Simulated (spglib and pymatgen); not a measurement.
# Ni(AsO3)2 in P-31m

```cif
data_As2NiO6
_chemical_formula_sum 'Ni1 As2 O6'
_space_group_name_H-M_alt 'P-31m'
_space_group_IT_number 162
_space_group_name_Hall '-P 3 2'
_cell_length_a 4.77613
_cell_length_b 4.77613
_cell_length_c 4.42010
_cell_angle_alpha 90.000
_cell_angle_beta 90.000
_cell_angle_gamma 120.000
loop_
_atom_site_label
_atom_site_type_symbol
_atom_site_symmetry_multiplicity
_atom_site_Wyckoff_symbol
_atom_site_fract_x
_atom_site_fract_y
_atom_site_fract_z
_atom_site_occupancy
Ni1 Ni 1 a 0.00000 0.00000 0.00000 1
As1 As 2 d 0.33333 0.66667 0.50000 1
O1 O 6 k 0.36123 0.36123 0.72796 1
```

Q: Do the factor-group analysis of the Γ-point phonons.

A: Point group -3m, 9 atoms in the primitive cell, 27 modes. Γ = 2A1g + 2A2g + 4Eg + A1u + 4A2u + 5Eu. Acoustic: A2u + Eu. IR active: 3A2u + 4Eu. Raman active: 2A1g + 4Eg. Silent: 2A2g + A1u. (Labels as in phonopy's character tables, standard setting.)

The structure is the DFT-relaxed one (GGA, GGA+U or r2SCAN) of Materials Project entry mp-19384. (spglib and pymatgen; tolerance 0.01 Å.)
